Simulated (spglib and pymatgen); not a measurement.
TaSe3 structure problem

Space group P2₁/m (No. 11); a = 10.301 Å, b = 3.507 Å, c = 15.834 Å, α = γ = 90.00°, β = 108.86°

| atom | site | symmetry | x | y | z |
|---|---|---|---|---|---|
| Ta | 2e | m | 0.4671 | 0.2500 | 0.1160 |
| Ta | 2e | m | 0.1154 | 0.2500 | 0.7929 |
| Ta | 2e | m | 0.1606 | 0.2500 | 0.4601 |
| Se | 2e | m | 0.6206 | 0.7500 | 0.0671 |
| Se | 2e | m | 0.2616 | 0.7500 | 0.0821 |
| Se | 2e | m | 0.4384 | 0.7500 | 0.2332 |
| Se | 2e | m | 0.9125 | 0.2500 | 0.0901 |
| Se | 2e | m | 0.0849 | 0.2500 | 0.2776 |
| Se | 2e | m | 0.7218 | 0.2500 | 0.2474 |
| Se | 2e | m | 0.6698 | 0.2500 | 0.5749 |
| Se | 2e | m | 0.0392 | 0.2500 | 0.5922 |
| Se | 2e | m | 0.6792 | 0.2500 | 0.4268 |

### Question
Which reflections appear in the electron diffraction pattern down [100]?

### Answer
one of each Friedel pair, out to 0.66 1/Å (kinematic intensities, thin crystal, no double diffraction; above 0.5 % of the strongest):

```
hkl     g (1/Å)  d (Å)  I (%)
------  -------  -----  -----
002       0.133  7.492    0.6
003       0.200  4.995     22
013       0.348  2.870    0.5
0 1 -3    0.348  2.870    0.5
014       0.391  2.560    1.1
0 1 -4    0.391  2.560    1.1
006       0.400  2.497     68
016       0.492  2.034     38
0 1 -6    0.492  2.034     38
008       0.534  1.873    1.8
020       0.570  1.754    100
009       0.601  1.665    6.6
023       0.604  1.655    4.9
0 2 -3    0.604  1.655    4.9
019       0.665  1.504    9.5
0 1 -9    0.665  1.504    9.5
```

Structure: Materials Project mp-1191680, relaxed with DFT. Analysis: spglib and pymatgen, 0.01 Å.
